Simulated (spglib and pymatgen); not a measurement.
```cif
data_H2Rb2S2
_chemical_formula_sum 'Rb2 H2 S2'
_space_group_name_H-M_alt 'P21/m'
_space_group_IT_number 11
_space_group_name_Hall '-P 2yb'
_cell_length_a 4.58461
_cell_length_b 5.14523
_cell_length_c 6.89986
_cell_angle_alpha 90.000
_cell_angle_beta 101.589
_cell_angle_gamma 90.000
loop_
_atom_site_label
_atom_site_type_symbol
_atom_site_symmetry_multiplicity
_atom_site_Wyckoff_symbol
_atom_site_fract_x
_atom_site_fract_y
_atom_site_fract_z
_atom_site_occupancy
Rb1 Rb 2 e 0.23093 0.25000 0.76158 1
H1 H 2 e 0.52106 0.25000 0.39446 1
S1 S 2 e 0.26511 0.25000 0.25989 1
```

Q: Which lines does a powder of this crystal give with Fe Kα radiation (λ = 1.93735 Å)?

A: Simulated powder pattern, Fe Kα, λ = 1.93735 Å (kinematic, ideal powder, no thermal factors, no anomalous dispersion; the 30 strongest lines at most, above 1 %, up to 2θ = 90°):

```csv
2θ (°),I/Imax (%),hkl
27.04,13,(-1 0 1)
27.37,28,(011)
32.75,11,(101)
33.27,100,(110)
33.31,49,(002)
43.83,46,(-1 1 2)
44.24,24,(020)
51.11,14,(200)
51.53,28,(112)
52.62,5.3,(-1 2 1)
55.56,4.5,(-2 1 1)
55.74,10,(-2 0 2)
55.98,4.8,(013)
56.12,5.1,(121)
56.49,22,(022)
62.21,3.7,(211)
68.64,6.0,(202)
69.86,11,(220)
69.95,5.3,(004)
73.78,9.0,(-2 2 2)
73.85,8.8,(-1 1 4)
74.40,9.7,(130)
80.25,3.4,(-2 0 4)
81.12,7.7,(-1 3 2)
84.74,6.5,(310)
85.38,7.0,(222)
85.44,6.9,(114)
85.61,5.7,(-3 1 2)
86.61,6.4,(024)
86.85,6.8,(132)
```

Coordinates from mp-696804 of the Materials Project (computed, not measured). (spglib and pymatgen; tolerance 0.01 Å.)
